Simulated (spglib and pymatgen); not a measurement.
# Tl(WO3)3: a form to analyse

```
CELL_PARAMETERS angstrom
      7.40911     0.00000     0.00000
     -3.70455     6.41648     0.00000
      0.00000     0.00000     3.81779
ATOMIC_POSITIONS crystal
  Tl 0.00000 0.00000 0.93315
  W  0.50000 0.50000 0.49868
  W  0.00000 0.50000 0.49868
  W  0.50000 0.00000 0.49868
  O  0.50000 0.50000 0.99928
  O  0.00000 0.50000 0.99928
  O  0.50000 0.00000 0.99928
  O  0.78917 0.57834 0.49986
  O  0.21083 0.78917 0.49986
  O  0.42166 0.21083 0.49986
  O  0.21083 0.42166 0.49986
  O  0.78917 0.21083 0.49986
  O  0.57834 0.78917 0.49986
```

Q: Give the reciprocal lattice vectors (with 2π) and the volume of the Brillouin zone.

A: rows in 1/Å:
```
0.8480  0.4896  0.0000
0.0000  0.9792  0.0000
0.0000  0.0000  1.6458
```

Zone volume 1.367 Å⁻³.

Q: How many irreducible k-points remain of a Γ-centred 7×7×11 mesh, with time reversal?

A: 48 of 539.

The structure is the DFT-relaxed one (GGA, GGA+U or r2SCAN) of Materials Project entry mp-766046. Worked out with spglib and pymatgen to 0.01 Å.
